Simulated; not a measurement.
Space group Cmcm (No. 63); a = 2.626 Å, b = 8.802 Å, c = 3.860 Å, α = 90.00°, β = 90.00°, γ = 90.00°

```csv
atom,site,symmetry,x,y,z
Si,4c,m2m,0.0000,0.5904,0.2500
Co,4c,m2m,0.0000,0.1465,0.7500
```

Problem. List all atoms of the conventional cell.

Solution. 8 atoms, in fractional coordinates:

```csv
atom,x,y,z
Si,0.0000,0.4096,0.7500
Si,0.0000,0.5904,0.2500
Si,0.5000,0.0904,0.2500
Si,0.5000,0.9096,0.7500
Co,0.0000,0.1465,0.7500
Co,0.0000,0.8535,0.2500
Co,0.5000,0.3535,0.2500
Co,0.5000,0.6465,0.7500
```

Cell and atoms are relaxed ones (PBE, not spin-polarised, no dispersion term). These elements were put into this structure type; it need not be a real phase. (spglib and pymatgen; tolerance 0.01 Å.)
